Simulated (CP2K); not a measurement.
CP2K 2026.2, DFT, PBE, Gaussian and plane waves, DZVP-MOLOPT bases, GTH-PBE potentials: C, long cell, atoms displaced (from the phase in space group 191, mp-1040425), 4 atoms. Basis and mesh were picked for this test and aren't claimed converged.

| Quantity | Value |
|---|---|
| cell | 2.47, 2.47, 40.00 Å; 90, 90, 120° |
| distance to the nearest atom | 1.37 to 1.39 Å |
| task | scf |
| basis | C=DZVP-MOLOPT-SR-GTH-q4 |
| GLOBAL/RUN_TYPE | ENERGY_FORCE |
| GLOBAL/PRINT_LEVEL | LOW |
| QS/METHOD | GPW |
| QS/EPS_DEFAULT | 1e-12 |
| MGRID/CUTOFF | 400 Ry |
| MGRID/REL_CUTOFF | 50 Ry |
| SCF/SCF_GUESS | ATOMIC |
| SCF/EPS_SCF | 1e-06 |
| SCF/MAX_SCF | 150 |
| SCF/DIAGONALIZATION/ALGORITHM | STANDARD |
| SCF/ADDED_MOS | 6 |
| SCF/SMEAR/METHOD | FERMI_DIRAC |
| SCF/SMEAR/ELECTRONIC_TEMPERATURE | [K] 300 |
| KPOINTS/SCHEME | MONKHORST-PACK 6 6 1 |
| KPOINTS/GAMMA_CENTERED | T |
| GLOBAL/PREFERRED_DIAG_LIBRARY | ELPA (default) |
| MGRID/NGRIDS | 4 (default) |
| basis functions | 52 |

One run each.

All on 2 ranks. Base settings, kept where nothing else is said: SCF/MIXING/METHOD = BROYDEN_MIXING, SCF/MIXING/ALPHA = 0.4, SCF/MIXING/NBUFFER = 8, SCF/MIXING/NSKIP = 0 (default), SCF/MIXING/BETA = 0.5 (default), SCF/MIXING/NMIXING = 2 (default). The settings tried:
- SCF/MIXING/NBUFFER = 14
- SCF/MIXING/METHOD = PULAY_MIXING
- SCF/MIXING/ALPHA = 0.2
- SCF/MIXING/ALPHA = 0.05
- SCF/MIXING/NSKIP = 2
- SCF/MIXING/BETA = 1.5
- SCF/MIXING/ALPHA = 0.02
- the base settings
- SCF/MIXING/ALPHA = 0.1
- SCF/MIXING/NMIXING = 1
- SCF/MIXING/BETA = 1
- SCF/MIXING/METHOD = DIRECT_P_MIXING, SCF/MIXING/NBUFFER = not set
- SCF/MIXING/METHOD = KERKER_MIXING
- SCF/MIXING/NBUFFER = 2

Problem. Predict which of these converge in the fewest SCF steps.

Solution. Fewest SCF steps: SCF/MIXING/METHOD = DIRECT_P_MIXING, SCF/MIXING/NBUFFER = not set (11). Most among those that reach the base run's result: SCF/MIXING/METHOD = KERKER_MIXING (43); SCF/MIXING/ALPHA = 0.02 (38). All converged.

| setting | SCF steps | end |
|---|---|---|
| SCF/MIXING/METHOD = DIRECT_P_MIXING, SCF/MIXING/NBUFFER = not set | 11 | converged |
| the base settings | 15 | converged |
| SCF/MIXING/NBUFFER = 14 | 15 | converged |
| SCF/MIXING/METHOD = PULAY_MIXING | 15 | converged |
| SCF/MIXING/NMIXING = 1 | 15 | converged |
| SCF/MIXING/NSKIP = 2 | 17 | converged |
| SCF/MIXING/BETA = 1 | 17 | converged |
| SCF/MIXING/ALPHA = 0.1 | 20 | converged |
| SCF/MIXING/ALPHA = 0.2 | 20 | converged |
| SCF/MIXING/BETA = 1.5 | 21 | converged |
| SCF/MIXING/NBUFFER = 2 | 21 | converged |
| SCF/MIXING/ALPHA = 0.05 | 27 | converged |
| SCF/MIXING/ALPHA = 0.02 | 38 | converged |
| SCF/MIXING/METHOD = KERKER_MIXING | 43 | converged |
